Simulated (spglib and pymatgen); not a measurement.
# CeZr2F11 in Ibam

Space group Ibam (No. 72); a = 7.9092 Å, b = 10.2187 Å, c = 11.1781 Å, α = β = γ = 90.00°

| atom | site | symmetry | x | y | z |
|---|---|---|---|---|---|
| Ce | 4b | 222 | 0.0000 | 0.5000 | 0.2500 |
| Zr | 8j | ..m | 0.3664 | 0.3194 | 0.0000 |
| F | 16k | 1 | 0.2644 | 0.0763 | 0.3704 |
| F | 4c | ..2/m | 0.0000 | 0.0000 | 0.0000 |
| F | 8j | ..m | 0.1292 | 0.2208 | 0.0000 |
| F | 16k | 1 | 0.3985 | 0.1849 | 0.1363 |

Question: How many optical modes are there at Γ, of which symmetry, and which show in IR and Raman spectra?

Answer: Point group mmm, 28 atoms in the primitive cell, 84 modes. Γ = 10Ag + 11B1g + 9B2g + 9B3g + 9Au + 10B1u + 13B2u + 13B3u. Acoustic: B1u + B2u + B3u. IR active: 9B1u + 12B2u + 12B3u. Raman active: 10Ag + 11B1g + 9B2g + 9B3g. Silent: 9Au. (Labels as in phonopy's character tables, standard setting.)

Structure: Materials Project mp-1213767, relaxed with DFT. Analysis: spglib and pymatgen, 0.01 Å.
